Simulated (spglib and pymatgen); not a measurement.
A powder of Li3LaBi2 is trigonal.

Simulated powder pattern, Mo Kα, λ = 0.71073 Å (kinematic, ideal powder, no thermal factors, no anomalous dispersion; the 18 strongest lines at most, above 1 %, up to 2θ = 45°):

| 2θ (°) | I/Imax (%) |
|---|---|
| 10.73 | 9.8 |
| 11.30 | 100 |
| 14.65 | 45 |
| 17.26 | 39 |
| 18.98 | 27 |
| 20.37 | 13 |
| 20.68 | 22 |
| 22.71 | 14 |
| 25.76 | 12 |
| 27.06 | 21 |
| 27.74 | 20 |
| 28.67 | 15 |
| 28.87 | 9.6 |
| 30.14 | 8.4 |
| 31.18 | 14 |
| 36.83 | 8.3 |
| 37.35 | 7.9 |
| 38.22 | 8.1 |

Task: Assign Miller indices and find the cell.

Result: Centring P, a = 4.7355 Å, b = 4.7355 Å, c = 7.6028 Å, α = 90.00°, β = 90.00°, γ = 120.00°. Lines: 10.73° (0002), 11.30° (0 1 -1 1)+(1 0 -1 1), 14.65° (1 0 -1 2)+(0 1 -1 2), 17.26° (1 1 -2 0), 18.98° (1 0 -1 3)+(0 1 -1 3), 20.37° (1 1 -2 2), 20.68° (2 0 -2 1)+(0 2 -2 1), 22.71° (0 2 -2 2)+(2 0 -2 2), 25.76° (0 2 -2 3)+(2 0 -2 3), 27.06° (1 2 -3 1)+(2 1 -3 1), 27.74° (1 1 -2 4), 28.67° (2 1 -3 2)+(1 2 -3 2), 28.87° (0 1 -1 5)+(1 0 -1 5), 30.14° (3 0 -3 0), 31.18° (2 1 -3 3)+(1 2 -3 3), 36.83° (3 1 -4 1)+(1 3 -4 1), 37.35° (3 0 -3 4)+(0 3 -3 4), 38.22° (1 2 -3 5)+(2 1 -3 5). The structure behind the pattern has space group P-3m1 (No. 164); the lines alone need not fix it.

The structure is the DFT-relaxed one (GGA, GGA+U or r2SCAN) of Materials Project entry mp-1018768. Worked out with spglib and pymatgen to 0.01 Å.
